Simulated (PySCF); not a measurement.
C2H3BF2O, SMILES FB1OC[C@H]1F. Atoms are numbered in the order given.

```xyz
9

F      2.0003    -0.2677     0.3568
B      0.7274    -0.3164     0.0327
O     -0.0659    -1.4199     0.0555
C     -1.2373    -0.6155    -0.3143
C     -0.4159     0.6821    -0.4737
F     -0.7962     1.7219     0.3476
H     -1.7104    -1.0228    -1.2205
H     -1.9583    -0.5678     0.5152
H     -0.3583     1.0444    -1.5135
```
Charge 0, spin multiplicity 1.

Geometry optimised at B3LYP-D3(BJ)/def2-SVP. The structure was generated by enumeration; whether it is a known compound was not checked.

Calculation: HF/def2-TZVP (PySCF).

ESP charges are fitted to the potential on shells at 1.4 to 2.0 van der Waals radii. Atomic charges (e):

```
atom  meta-Löwdin     ESP fit  Mulliken    IAO  Löwdin
----  -----------  ----------  --------  -----  ------
F1          -0.34  (withheld)     -0.34  -0.36    0.30
B2           0.69        0.80      0.67   0.78   -0.72
O3          -0.49  (withheld)     -0.42  -0.52    0.29
C4           0.07        0.15      0.04   0.01   -0.13
C5           0.10       -0.15      0.03   0.03   -0.20
F6          -0.36  (withheld)     -0.30  -0.36    0.06
H7           0.11  (withheld)      0.10   0.14    0.12
H8           0.11  (withheld)      0.12   0.14    0.13
H9           0.11        0.12      0.10   0.14    0.14
```

### Question
Some entries are withheld; supply them. (Estimate from the structure and the level; the computed values follow.)

### Answer

- F1, ESP fit: -0.33
- O3, ESP fit: -0.51
- F6, ESP fit: -0.23
- H7, ESP fit: 0.06
- H8, ESP fit: 0.10

Computed Mayer and Wiberg (Löwdin basis) orders of the bonds:
```
bond   Mayer  Wiberg
-----  -----  ------
F1–B2   1.06    2.05
B2–O3   1.25    1.83
O3–C4   0.89    1.22
B2–C5   0.97    1.08
C4–C5   1.00    1.12
C5–F6   0.91    1.58
C4–H7   0.97    0.90
C4–H8   0.96    0.89
C5–H9   0.98    0.84
```
